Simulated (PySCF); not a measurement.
dichlorodifluoromethane (CCl₂F₂), SMILES FC(F)(Cl)Cl. Atoms are numbered in the order given.

```xyz
5

F      0.0000     1.0764    -1.1254
C      0.0000     0.0000    -0.3457
F      0.0000    -1.0764    -1.1254
Cl    -1.4698     0.0000     0.6568
Cl     1.4698     0.0000     0.6568
```

Geometry: B3LYP-D3(BJ)/def2-SVP.

The numbers are results of B3LYP/pcJ-1 (PySCF), not measurements.

Isotropic couplings with Fermi-contact, spin-dipole and both spin-orbit terms, one fixed conformer, no vibrational averaging. Isotopes: 13C, 19F.

Q: Estimate the spin–spin coupling constants. (The exact figures need the calculation; the answer reports its results.)

A: 
```json
[
 {"pair": "F1–C2", "bonds apart": "1", "J (Hz)": "-431.1"},
 {"pair": "C2–F3", "bonds apart": "1", "J (Hz)": "-431.1"},
 {"pair": "F1–F3", "bonds apart": "2", "J (Hz)": "6.6"}
]
```
